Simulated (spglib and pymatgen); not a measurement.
```
CELL_PARAMETERS angstrom
      7.51975    -1.98181     0.00000
      7.51975     1.98181     0.00000
     -1.28482     0.00000     9.01533
ATOMIC_POSITIONS crystal
  Ba 0.94780 0.94780 0.22080
  Ba 0.05220 0.05220 0.77920
  Ti 0.33060 0.33060 0.55630
  Ti 0.66940 0.66940 0.44370
  Ti 0.74780 0.74780 0.77660
  Ti 0.25220 0.25220 0.22340
  Ti 0.37850 0.37850 0.89990
  Ti 0.62150 0.62150 0.10010
  O  0.50000 0.50000 0.00000
  O  0.57150 0.57150 0.30200
  O  0.42850 0.42850 0.69800
  O  0.63110 0.63110 0.62210
  O  0.36890 0.36890 0.37790
  O  0.67360 0.67360 0.92040
  O  0.32640 0.32640 0.07960
  O  0.80080 0.80080 0.56930
  O  0.19920 0.19920 0.43070
  O  0.12650 0.12650 0.11110
  O  0.87350 0.87350 0.88890
  O  0.74100 0.74100 0.24650
  O  0.25900 0.25900 0.75350
```

### Question
Compute the reciprocal basis b1, b2, b3 (a_i·b_j = 2π δ_ij).

### Answer
rows in 1/Å:
```
 0.4178  -1.5852   0.0595
 0.4178   1.5852   0.0595
 0.0000   0.0000   0.6969
```

Zone volume 0.9231 Å⁻³.

### Question
How many irreducible k-points remain of a Γ-centred 10×10×4 mesh, with time reversal?

### Answer
117 of 400.

The structure is the DFT-relaxed one (GGA, GGA+U or r2SCAN) of Materials Project entry mp-7733. By spglib and pymatgen, symprec 0.01 Å.
